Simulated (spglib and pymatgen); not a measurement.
```cif
data_Ce4Cs8F24K4
_chemical_formula_sum 'K4 Cs8 Ce4 F24'
_space_group_name_H-M_alt 'Fm-3m'
_space_group_IT_number 225
_space_group_name_Hall '-F 4 2 3'
_cell_length_a 9.37597
_cell_length_b 9.37597
_cell_length_c 9.37597
_cell_angle_alpha 90.000
_cell_angle_beta 90.000
_cell_angle_gamma 90.000
loop_
_atom_site_label
_atom_site_type_symbol
_atom_site_symmetry_multiplicity
_atom_site_Wyckoff_symbol
_atom_site_fract_x
_atom_site_fract_y
_atom_site_fract_z
_atom_site_occupancy
K1 K 4 b 0.50000 0.50000 0.50000 1
Cs1 Cs 8 c 0.25000 0.25000 0.25000 1
Ce1 Ce 4 a 0.00000 0.00000 0.00000 1
F1 F 24 e 0.00000 0.00000 0.24024 1
```

**Question.** Do the factor-group analysis of the Γ-point phonons.

**Answer.** Point group m-3m, 10 atoms in the primitive cell, 30 modes. Γ = A1g + Eg + T1g + 2T2g + 5T1u + T2u. Acoustic: T1u. IR active: 4T1u. Raman active: A1g + Eg + 2T2g. Silent: T1g + T2u. (Labels as in phonopy's character tables, standard setting.)

The structure is the DFT-relaxed one (GGA, GGA+U or r2SCAN) of Materials Project entry mp-1110986. By spglib and pymatgen, symprec 0.01 Å.
